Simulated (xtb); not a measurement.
CH6O2Si, SMILES CO[SiH2]O. All values are semi-empirical tight-binding results from xtb (GFN2-xTB unless named), good for trends rather than for accurate numbers. Coordinates come from a GFN2-xTB optimisation. Other conformers were not sampled.

Optimised geometry:

Bonds (Å): Si1–O2 1.617, Si1–O3 1.629, Si1–H5 1.462, Si1–H6 1.461, O2–H7 0.954, O3–C4 1.392, C4–H8 1.093, C4–H9 1.093, C4–H10 1.091. Angles (°): O2–Si1–O3 104.1, O2–Si1–H5 109.1, O2–Si1–H6 109.0, O3–Si1–H5 111.1, O3–Si1–H6 111.2, H5–Si1–H6 112.0, Si1–O2–H7 119.4, Si1–O3–C4 127.4, O3–C4–H8 110.9, O3–C4–H9 110.9, O3–C4–H10 108.1, H8–C4–H9 108.5, H8–C4–H10 109.2, H9–C4–H10 109.2.
Charge 0, spin multiplicity 1.

Computed properties:
| Item | Value |
|---|---|
| point group as xtb finds it | Cs |
| orbital gap | 6.81 eV |
| dipole moment | 1.83 D |
| zero-point energy | 44.2 kcal/mol |
| G − E(el) at 298.15 K (modified RRHO) | 24.8 kcal/mol |
| static polarisability (D4 model) | 54.3 bohr³ |
| solvation energy, GFN2-xTB/ALPB(water) | -3.8 kcal/mol |
| solvation energy, GFN2-xTB/ALPB(dmso) | -7.0 kcal/mol |

Computed atomic charges and the Wiberg bond orders between heavy atoms:
charges (e) Si1 0.56, O2 -0.48, O3 -0.38, C4 0.04, H5 -0.08, H6 -0.08, H7 0.32, H8 0.03, H9 0.03, H10 0.05. Bond orders Si1–O2 1.17, Si1–O3 1.12, O3–C4 1.01.
